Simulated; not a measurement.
Gas-phase reaction in SMILES: CO[SiH2]OC -> CO[SiH]OC + H atom (the H-Si bond at the site shown breaks; other sites are not compared here)
Each molecule is optimised on its own at B3LYP-D3(BJ)/def2-TZVP, one conformer each, not searched for the lowest. Frequencies are from the program.

Wanted: bond dissociation energy (enthalpy at 298 K, with B3LYP-D3(BJ) rigid-rotor harmonic-oscillator terms), in kcal/mol. Cores are frozen in the correlated levels unless marked. Open shells are spin-unrestricted. Spin-orbit coupling is left out. Non-relativistic. CBS marks a two-point X^-3 extrapolation of the correlation energy; Hartree-Fock from the larger set. [CCSD(T)-MP2]/basis is that difference in the basis named.

```
level                               program  bond dissociation energy (kcal/mol)
---------------------------  --------------  -----------------------------------
HF/cc-pV(Q+d)Z                      unnamed                                 77.3
CAM-B3LYP-D3(BJ)/def2-TZVPD  unnamed + dftd3                                 95.3
```

Question: Estimate the value at RI-MP2/CBS(cc-pV(T+d)Z,cc-pV(Q+d)Z)+[CCSD(T)-MP2]/cc-pV(T+d)Z as computed with an electronic-structure code.

Answer: 98.1 kcal/mol, so CAM-B3LYP-D3(BJ)/def2-TZVPD differs from it by -2.8 kcal/mol.
